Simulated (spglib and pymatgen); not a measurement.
```cif
data_Nd2Pd4Si4
_chemical_formula_sum 'Nd2 Si4 Pd4'
_space_group_name_H-M_alt 'I4/mmm'
_space_group_IT_number 139
_space_group_name_Hall '-I 4 2'
_cell_length_a 4.22094
_cell_length_b 4.22094
_cell_length_c 9.93693
_cell_angle_alpha 90.000
_cell_angle_beta 90.000
_cell_angle_gamma 90.000
loop_
_atom_site_label
_atom_site_type_symbol
_atom_site_symmetry_multiplicity
_atom_site_Wyckoff_symbol
_atom_site_fract_x
_atom_site_fract_y
_atom_site_fract_z
_atom_site_occupancy
Nd1 Nd 2 a 0.00000 0.00000 0.00000 1
Si1 Si 4 e 0.00000 0.00000 0.38062 1
Pd1 Pd 4 d 0.00000 0.50000 0.25000 1
```

**Question.** Compute the powder pattern for Fe Kα radiation (λ = 1.93735 Å).

**Answer.** Simulated powder pattern, Fe Kα, λ = 1.93735 Å (kinematic, ideal powder, no thermal factors, no anomalous dispersion; the 30 strongest lines at most, above 1 %, up to 2θ = 90°):

```tsv
2θ (°)	d (Å)	I/Imax (%)	hkl
22.49	4.968	5.9	(002)
28.88	3.885	22	(101)
43.65	2.606	25	(103)
44.50	2.559	100	(112)
45.90	2.484	16	(004)
54.64	2.110	36	(200)
59.83	1.942	1.5	(202)
60.97	1.909	4.9	(114)
62.98	1.854	5.7	(211)
65.20	1.798	8.9	(105)
72.41	1.640	12	(213)
74.06	1.608	16	(204)
80.95	1.492	12	(220)
83.97	1.448	15	(116)
88.11	1.393	1.2	(301)
```

Structure: Materials Project mp-4323, relaxed with DFT. By spglib and pymatgen, symprec 0.01 Å.
